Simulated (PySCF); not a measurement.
Gas-phase reaction: 4 SbH₃ + 3 C₄H₈ (cis-2-butene) → 4 Sb(CH₃)₃

Computed with PySCF (xtb for GFN2) and rigid-rotor harmonic-oscillator thermochemistry at 1 bar. † marks an energy on the PBE0/def2-TZVP geometry and frequencies; other levels use their own. MP2 freezes the core. All species are closed-shell singlets. B3LYP is the form with VWN-RPA correlation. Sb: scalar-relativistic def2 core potential, no spin-orbit coupling. MP2 isn't extrapolated to the basis-set limit.

```json
[
 {"level": "B3LYP/def2-TZVP†", "ΔH°(298 K), kJ": "-324"},
 {"level": "BLYP/def2-TZVP†", "ΔH°(298 K), kJ": "-300"},
 {"level": "GFN2-xTB", "ΔH°(298 K), kJ": "___"},
 {"level": "MP2/def2-TZVPP†", "ΔH°(298 K), kJ": "___"},
 {"level": "PBE/def2-SVP", "ΔH°(298 K), kJ": "___"},
 {"level": "PBE0/def2-TZVP", "ΔH°(298 K), kJ": "-395"},
 {"level": "ωB97X-V/def2-TZVP†", "ΔH°(298 K), kJ": "-416"}
]
```

**Question.** What belongs in the gaps?

**Answer.** 
- GFN2-xTB, ΔH°(298 K), kJ: -198
- MP2/def2-TZVPP†, ΔH°(298 K), kJ: -515
- PBE/def2-SVP, ΔH°(298 K), kJ: -290
